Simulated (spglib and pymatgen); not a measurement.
```yaml
crystal:
  lattice:
    - [5.69062, 0.00000, 0.00000]
    - [0.00000, 5.69062, 0.00000]
    - [0.00000, 0.00000, 3.23394]
  atoms:
    - { symbol: Fe, position: [0.00000, 0.00000, 0.00000] }
    - { symbol: Fe, position: [0.50000, 0.50000, 0.00000] }
    - { symbol: B, position: [0.88419, 0.38419, 0.00000] }
    - { symbol: B, position: [0.11581, 0.61581, 0.00000] }
    - { symbol: B, position: [0.61581, 0.88419, 0.00000] }
    - { symbol: B, position: [0.38419, 0.11581, 0.00000] }
    - { symbol: W, position: [0.17791, 0.32209, 0.50000] }
    - { symbol: W, position: [0.82209, 0.67791, 0.50000] }
    - { symbol: W, position: [0.67791, 0.17791, 0.50000] }
    - { symbol: W, position: [0.32209, 0.82209, 0.50000] }
```

Q: Compute the reciprocal basis b1, b2, b3 (a_i·b_j = 2π δ_ij).

A: rows in 1/Å:
```
1.1041  0.0000  0.0000
0.0000  1.1041  0.0000
0.0000  0.0000  1.9429
```

Zone volume 2.369 Å⁻³.

Q: How many irreducible k-points remain of a Γ-centred 4×4×7 mesh, with time reversal?

A: 24 of 112.

The structure is the DFT-relaxed one (GGA, GGA+U or r2SCAN) of Materials Project entry mp-613327. By spglib and pymatgen, symprec 0.01 Å.
